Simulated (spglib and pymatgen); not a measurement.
Space group I4/mmm (No. 139); a = b = 4.040 Å, c = 15.251 Å, α = β = γ = 90.00°

| atom | site | symmetry | x | y | z |
|---|---|---|---|---|---|
| Sr | 4e | 4mm | 0.0000 | 0.0000 | 0.3925 |
| Co | 2a | 4/mmm | 0.0000 | 0.0000 | 0.0000 |
| Cl | 4e | 4mm | 0.0000 | 0.0000 | 0.1798 |
| O | 4c | mmm. | 0.0000 | 0.5000 | 0.0000 |

### Question
Decompose the zone-centre vibrations into irreducible representations and say which are IR or Raman active.

### Answer
Point group 4/mmm, 7 atoms in the primitive cell, 21 modes. Γ = 2A1g + 2Eg + 4A2u + B2u + 5Eu. Acoustic: A2u + Eu. IR active: 3A2u + 4Eu. Raman active: 2A1g + 2Eg. Silent: B2u. (Labels as in phonopy's character tables, standard setting.)

### Question
Can this crystal be polar, piezoelectric or chiral, and how many independent tensor components has it?

### Answer
```
Property                                                                                Value
------------------------  -------------------------------------------------------------------
Point group                                                                             4/mmm
Centre of inversion                                                                       yes
Chiral (Sohncke) group                                                                     no
Spontaneous polarisation                                                            forbidden
Dielectric tensor                                       2 independent; non-zero ε11, ε22, ε33
Piezoelectric tensor                                                                 all zero
Elastic tensor            6 independent; non-zero C11, C12, C13, C22, C23, C33, C44, C55, C66
```

(Cartesian frame: a along x, b in the xy plane; Voigt indices.)

Coordinates from mp-23130 of the Materials Project (computed, not measured). By spglib and pymatgen, symprec 0.01 Å.
